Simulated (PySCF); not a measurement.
Gas-phase reaction: SnH₃F + 5 F → SnF₃ + 3 HF

Computed with PySCF and rigid-rotor harmonic-oscillator thermochemistry at 1 bar. † marks an energy on the PBE0/def2-TZVP geometry and frequencies; other levels use their own. CCSD(T) freezes the core. Open shells (unrestricted): F (multiplicity 2), SnF₃ (multiplicity 2); the rest are closed-shell singlets. Spin-orbit splitting is ignored; it lowers the true energy and changes the entropy of F. Sn: scalar-relativistic def2 core potential, no spin-orbit coupling. SnH₃F, SnF₃: computed as isolated molecules; such fragments, hydroxides, amides, oligomers or adducts are transient or little studied in the gas. CCSD(T) isn't extrapolated to the basis-set limit.

CCSD(T)/def2-TZVPP† gives ΔH°(298 K) = -1679 kJ.

Question: What do CCSD(T)/def2-SVP†, BLYP/def2-TZVP†, PBE/def2-SVP give?

Answer: CCSD(T)/def2-SVP†: -1543 kJ; BLYP/def2-TZVP†: -1766 kJ; PBE/def2-SVP: -1750 kJ. For scale, ΔH°(298 K) is -1679 kJ at this level, -1705 kJ at ωB97M-V/def2-TZVP†, and runs from -2095 to -1074 kJ over the 17 levels computed.
